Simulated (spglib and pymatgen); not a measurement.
Simulated powder pattern, Fe Kα, λ = 1.93735 Å (kinematic, ideal powder, no thermal factors, no anomalous dispersion; the 14 strongest lines at most, above 1 %, up to 2θ = 90°):

```tsv
2θ (°)	I/Imax (%)
19.93	46
28.06	94
28.60	96
33.29	21
40.50	100
45.89	27
49.65	42
49.99	57
50.99	18
58.00	24
59.21	26
65.93	17
79.79	17
80.05	22
```

Which structure gives this pattern?
(A) InSnCl3, R-3, hexagonal axes (No. 148), a = b = 7.9744 Å, c = 20.1164 Å, α = β = 90.00°, γ = 120.00°
(B) Tl2SnCl6, Fm-3m (No. 225), a = b = c = 10.0178 Å, α = β = γ = 90.00°
(C) KSn2Cl5, I4/mcm (No. 140), a = b = 8.0328 Å, c = 14.0635 Å, α = β = γ = 90.00°
(D) RbSnCl3, R3c, hexagonal axes (No. 161), a = b = 7.9917 Å, c = 19.0392 Å, α = β = 90.00°, γ = 120.00°

D, RbSnCl3, R3c, hexagonal axes (No. 161), a = b = 7.9917 Å, c = 19.0392 Å, α = β = 90.00°, γ = 120.00°

Other candidates: InSnCl3, DFT-relaxed, Materials Project mp-998567; Tl2SnCl6, DFT-relaxed, Materials Project mp-27832; KSn2Cl5, DFT-relaxed, Materials Project mp-23539.

Coordinates from mp-998611 of the Materials Project (computed, not measured). Analysis: spglib and pymatgen, 0.01 Å.
